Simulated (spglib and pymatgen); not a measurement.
## Nd(GeRh)$_{2}$ in I4/mmm

```cif
data_Ge4Nd2Rh4
_chemical_formula_sum 'Nd2 Ge4 Rh4'
_space_group_name_H-M_alt 'I4/mmm'
_space_group_IT_number 139
_space_group_name_Hall '-I 4 2'
_cell_length_a 4.15795
_cell_length_b 4.15795
_cell_length_c 10.45846
_cell_angle_alpha 90.000
_cell_angle_beta 90.000
_cell_angle_gamma 90.000
loop_
_atom_site_label
_atom_site_type_symbol
_atom_site_symmetry_multiplicity
_atom_site_Wyckoff_symbol
_atom_site_fract_x
_atom_site_fract_y
_atom_site_fract_z
_atom_site_occupancy
Nd1 Nd 2 a 0.00000 0.00000 0.00000 1
Ge1 Ge 4 e 0.00000 0.00000 0.37516 1
Rh1 Rh 4 d 0.00000 0.50000 0.25000 1
```

What layers does a cut along (100) meet, and what is the surface unit cell?

Surface mesh 4.158 Å × 10.458 Å, angle 90.0°, area 43.49 Å². The stacking repeats (up to a lateral shift) every 2.079 Å. Layers (atoms within 0.1 Å grouped), per mesh:

```json
[
 {"layer": "1", "height (Å)": "0.00", "atoms": "Ge2 Nd Rh2", "gap to next (Å)": "2.08"}
]
```

The structure is the DFT-relaxed one (GGA, GGA+U or r2SCAN) of Materials Project entry mp-4920. (spglib and pymatgen; tolerance 0.01 Å.)
